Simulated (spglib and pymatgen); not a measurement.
# Sm(GePt)$_{2}$: one structure

Input:

```yaml
crystal:
  lattice:
    - [4.33993, 0.00000, 0.00000]
    - [0.00000, 4.33993, 0.00000]
    - [0.00000, 0.00000, 9.95238]
  atoms:
    - { symbol: Sm, position: [0.00000, 0.50000, 0.25307] }
    - { symbol: Sm, position: [0.50000, 0.00000, 0.74693] }
    - { symbol: Ge, position: [0.50000, 0.50000, 0.50000] }
    - { symbol: Ge, position: [0.00000, 0.00000, 0.50000] }
    - { symbol: Ge, position: [0.00000, 0.50000, 0.86954] }
    - { symbol: Ge, position: [0.50000, 0.00000, 0.13046] }
    - { symbol: Pt, position: [0.50000, 0.50000, 0.00000] }
    - { symbol: Pt, position: [0.00000, 0.00000, 0.00000] }
    - { symbol: Pt, position: [0.00000, 0.50000, 0.62404] }
    - { symbol: Pt, position: [0.50000, 0.00000, 0.37596] }
```

Q: What is the symmetry of this crystal? Give space group, standard cell and sites.

A: Tetragonal, point group 4/mmm, Pearson symbol tP10; the primitive cell holds 10 atoms. Sites, in one of the equivalent choices of origin:

Space group P4/nmm, origin choice 1 (No. 129); a = 4.340 Å, b = 4.340 Å, c = 9.952 Å, α = 90.00°, β = 90.00°, γ = 90.00°

```tsv
atom	site	symmetry	x	y	z
Sm	2c	4mm	0.0000	0.5000	0.2531
Ge	2b	-4m2	0.5000	0.5000	0.5000
Ge	2c	4mm	0.5000	0.0000	0.1305
Pt	2a	-4m2	0.0000	0.0000	0.0000
Pt	2c	4mm	0.5000	0.0000	0.3760
```

The structure is the DFT-relaxed one (GGA, GGA+U or r2SCAN) of Materials Project entry mp-1092291. (spglib and pymatgen; tolerance 0.01 Å.)
